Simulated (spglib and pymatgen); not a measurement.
Simulated powder pattern, Cu Kα, λ = 1.54184 Å (kinematic, ideal powder, no thermal factors, no anomalous dispersion; the 14 strongest lines at most, above 1 %, up to 2θ = 90°):

| 2θ (°) | I/Imax (%) |
|---|---|
| 14.95 | 100 |
| 16.81 | 20 |
| 22.90 | 63 |
| 23.34 | 60 |
| 23.78 | 90 |
| 25.41 | 78 |
| 25.79 | 20 |
| 30.17 | 26 |
| 32.90 | 27 |
| 33.03 | 20 |
| 33.78 | 48 |
| 36.37 | 20 |
| 37.15 | 38 |
| 45.95 | 21 |

Problem. Which structure gives this pattern?
A. NaH3SO5, Cc (No. 9), a = 7.9224 Å, b = 7.9483 Å, c = 8.0282 Å, α = γ = 90.00°, β = 117.37°
B. NaH2(SO2)2, C2 (No. 5), a = 15.0866 Å, b = 6.4886 Å, c = 5.4721 Å, α = γ = 90.00°, β = 105.50°
C. KNaS2O7, P-1 (No. 2), a = 5.9879 Å, b = 7.3475 Å, c = 7.5967 Å, α = 101.50°, β = 90.13°, γ = 94.40°
D. Na2TiS2O, P2₁/c (No. 14), a = 6.9299 Å, b = 13.7201 Å, c = 5.7948 Å, α = γ = 90.00°, β = 113.28°

Solution. B, NaH2(SO2)2, C2 (No. 5), a = 15.0866 Å, b = 6.4886 Å, c = 5.4721 Å, α = γ = 90.00°, β = 105.50°

Other candidates: Na2TiS2O, DFT-relaxed, Materials Project mp-557845; NaH3SO5, DFT-relaxed, Materials Project mp-696347; KNaS2O7, DFT-relaxed, Materials Project mp-555576.

Coordinates from mp-1190311 of the Materials Project (computed, not measured). Worked out with spglib and pymatgen to 0.01 Å.
